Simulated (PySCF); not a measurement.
Gas-phase reaction: 3 F2 + 2 C3H4 (allene) + 2 C3H5 (allyl) → 6 CH2CHF

Energies from PySCF (xtb for GFN2), thermal terms from the rigid-rotor harmonic-oscillator model, ideal gas at 1 bar. S°(298 K) at PBE0/def2-TZVP differs from the NASA 1993 table for C3H5 (allyl) (-17 J/mol/K); whether the harmonic model or the table's entry is off was not settled. † marks an energy on the PBE0/def2-TZVP geometry and frequencies; other levels use their own. CCSD(T) freezes the core. 6-31G* has spherical d functions here. Open shells (unrestricted): C3H5 (allyl) (multiplicity 2); the rest are closed-shell singlets. GFN2 has no spin-polarisation term. B3LYP is the form with VWN-RPA correlation. CCSD(T) isn't extrapolated to the basis-set limit; its ΔH°(298 K) is -1552.6 kJ in def2-SVP and -1566.3 kJ in def2-TZVPP. The harmonic model lacks anharmonicity and excited electronic states, which grow with temperature; levels with a mode under 35 cm⁻¹ are left out. Warning, spin contamination: C3H5 (allyl) (CCSD(T)/def2-SVP†, HF/def2-TZVP†).

ΔH° and ΔS° at 298 K: B3LYP/6-31G* -1517 kJ, -93 J/K; CCSD(T)/def2-SVP† -1553 kJ, -93 J/K; GFN2-xTB -1444 kJ, -97 J/K; HF/def2-TZVP† -1601 kJ, -93 J/K.

Question: With the heat capacities included, give log10 K (1 bar) at 500, 600, 1600, 2000, 2500 K from B3LYP/6-31G*, CCSD(T)/def2-SVP†, GFN2-xTB, HF/def2-TZVP†.

Answer: 
| T (K) | B3LYP/6-31G* | CCSD(T)/def2-SVP† | GFN2-xTB | HF/def2-TZVP† |
|---|---|---|---|---|
| 500 | 153.4 | 157.2 | 145.6 | 162.2 |
| 600 | 126.9 | 130.0 | 120.3 | 134.2 |
| 1600 | 43.8 | 44.9 | 41.1 | 46.5 |
| 2000 | 33.8 | 34.7 | 31.6 | 36.0 |
| 2500 | 25.8 | 26.5 | 24.0 | 27.5 |
